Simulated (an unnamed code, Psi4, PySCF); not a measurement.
ethyl acetate (C$_{4}$H$_{8}$O$_{2}$), singlet, geometry from GFN2-xTB. Base run: CCSD(T)/STO-3G in PySCF.

Input for PySCF:
```python
from pyscf import gto, scf, cc

mol = gto.M(
    atom='''
C     2.151417   -0.655067   -0.064808
C     1.356851    0.627160   -0.266581
O     0.028895    0.354219   -0.717358
C    -0.882263    0.045458    0.212175
C    -2.213346   -0.258764   -0.424397
O    -0.656870    0.015127    1.392600
H     1.699878   -1.250119    0.725208
H     2.166324   -1.237482   -0.982999
H     3.171239   -0.410888    0.218209
H     1.302802    1.189785    0.671261
H     1.799993    1.246912   -1.048785
H    -3.014507    0.029077    0.249836
H    -2.275982   -1.331643   -0.597662
H    -2.301905    0.256870   -1.375344
''',
    basis='sto-3g',
    charge=0,
    spin=0,
    verbose=4,
)

mf = scf.RHF(mol)
mf.kernel()

mycc = cc.CCSD(mf)
mycc.kernel()
et = mycc.ccsd_t()
print('E(CCSD(T)) = %.10f' % (mycc.e_tot + et))
```

The same geometry, method and basis name were run in the unnamed code and Psi4 and PySCF, at each program's defaults and at the settings that a row names. The base is PySCF at its defaults. Differences at the defaults can come from grids, fitting, cores and function types together.

| code and settings | ΔE vs base (µEh) | basis functions | E (Eh) | SCF cycles |
|---|---|---|---|---|
| PySCF, defaults (exact integrals, spherical functions, all electrons correlated) | 0.0 | 38 | -302.35273 | 10 |
| Psi4, defaults (exact integrals, spherical functions, all electrons correlated) | 0.1 | 38 | -302.35273 | 13 |
| unnamed code, defaults (factorised integrals, spherical functions, frozen core) | 1879 | 38 | -302.35085 | - |
| PySCF, frozen core | 1855 | 38 | -302.35087 | 10 |
| Psi4, exact integrals, spherical functions, frozen core | 1855 | 38 | -302.35087 | 13 |
| unnamed code, high accuracy, frozen core | 1855 | 38 | -302.35087 | - |
